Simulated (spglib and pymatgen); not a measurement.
Space group P6₃/mmc (No. 194); a = b = 7.8842 Å, c = 5.5283 Å, α = β = 90.00°, γ = 120.00°

```json
[
 {"atom": "Cs", "site": "2d", "symmetry": "-6m2", "x": "0.6667", "y": "0.3333", "z": "0.2500"},
 {"atom": "Hg", "site": "6h", "symmetry": "mm2", "x": "0.1372", "y": "0.2744", "z": "0.2500"}
]
```

What layers does a cut along (100) meet, and what is the surface unit cell?

Surface mesh 5.528 Å × 7.884 Å, angle 90.0°, area 43.59 Å². The stacking repeats (up to a lateral shift) every 6.828 Å. Layers (atoms within 0.1 Å grouped), per mesh:

```csv
layer,height (Å),atoms,gap to next (Å)
1,0.00,Cs,0.40
2,0.40,Hg,0.94
3,1.34,Hg2,1.87
4,3.21,Hg2,0.94
5,4.15,Hg,0.40
6,4.55,Cs,2.28
```

Coordinates from mp-1185577 of the Materials Project (computed, not measured). Worked out with spglib and pymatgen to 0.01 Å.
